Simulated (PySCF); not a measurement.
Method: PySCF with PBE-D3(BJ)/def2-TZVP // B3LYP-D3(BJ)/def2-TZVP. Isolated molecules, 0 K electronic values unless said otherwise. One relaxed conformer stands for a flexible species; it need not be the lowest. 

Reference species (SMILES): `O=C/C=N/[H]` (N–C–C–O torsion 180°) (neutral, multiplicity 1).

```yaml
LUMO: -3.54 eV
HOMO: -6.22 eV
HOMO–LUMO gap: 2.68 eV
```

Changed species: `COC#N`.

Q: Give the shifts of the LUMO, HOMO and HOMO–LUMO gap.

A: the LUMO goes up by 2.93 eV, to -0.61 eV; the HOMO falls by 0.88 eV, to -7.10 eV; the HOMO–LUMO gap increases by 3.81 eV, to 6.49 eV.
